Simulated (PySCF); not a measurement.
Gas-phase reaction: 2 BH2Cl + 2 H2 = B2H6 + 2 HCl

Energies from PySCF, thermal terms from the rigid-rotor harmonic-oscillator model, ideal gas at 1 bar. † marks an energy on the PBE0/def2-TZVP geometry and frequencies; other levels use their own. MP2 and CCSD(T) freeze the core. 6-31G* has spherical d functions here. All species are closed-shell singlets. B3LYP is the form with VWN-RPA correlation. BH2Cl: computed as isolated molecules; such fragments, hydroxides, amides, oligomers or adducts are transient or little studied in the gas. MP2 isn't extrapolated to the basis-set limit; its ΔH°(298 K) is 34.0 kJ in def2-SVP and 17.3 kJ in def2-TZVPP. CCSD(T) isn't extrapolated to the basis-set limit; its ΔH°(298 K) is 30.0 kJ in def2-SVP and 11.4 kJ in def2-TZVPP. The harmonic model lacks anharmonicity and excited electronic states, which grow with temperature; levels with a mode under 35 cm⁻¹ are left out.

```csv
level,"ΔE electronic, kJ","ΔH°(298 K), kJ","ΔS°(298 K), J/K","ΔG°(1800 K), kJ"
B3LYP/6-31G*,28,56,-124,299
CCSD(T)/def2-TZVPP†,-17,11,-124,253
M06-2X/def2-TZVP†,0,28,-124,270
MP2/def2-TZVPP†,-11,17,-124,259
PBE/def2-TZVP†,-29,0,-124,241
r2SCAN/def2-TZVP†,-18,10,-124,252
```
ΔH° is lowest at PBE/def2-TZVP† and highest at B3LYP/6-31G*. No reference value is set beside these.
